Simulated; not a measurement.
fcc Al, cell Al32, at 600 K and a fixed volume of 16.51 Å³/atom (total pressure 3.5 GPa in the classical run, on this k-sampling). Method: PBE (plane waves, PAW). k-points: one point, (1/4, 1/4, 1/4). The nuclei were sampled twice by Langevin dynamics: as classical particles (6.0 ps), and as quantum particles by path-integral MD with a ring of 3 beads (8.0 ps). The classical run's thermal shifts were scaled from its mean of 607 K to the target. k_BT = 51.7 meV.

With classical nuclei:

```json
{
 "kinetic energy of the nuclei (meV/atom)": "78",
 "potential energy above the static lattice (meV/atom)": "73 ± 2",
 "pressure above the static lattice's (GPa)": "3.27 ± 0.09",
 "U_iso of Al (mean-square displacement along one axis)": "0.017 Å²",
 "Al-Al bond: mean and spread (Å)": "2.871, 0.163"
}
```

Problem. What do these quantities become with quantum nuclei?

Solution. 
```json
{
  "kinetic energy of the nuclei (meV/atom)": "79",
  "potential energy above the static lattice (meV/atom)": "74 ± 2",
  "pressure above the static lattice's (GPa)": "3.31 ± 0.06",
  "U_iso of Al (mean-square displacement along one axis)": "0.017 Å²",
  "Al-Al bond: mean and spread (Å)": "2.870, 0.163"
}
```
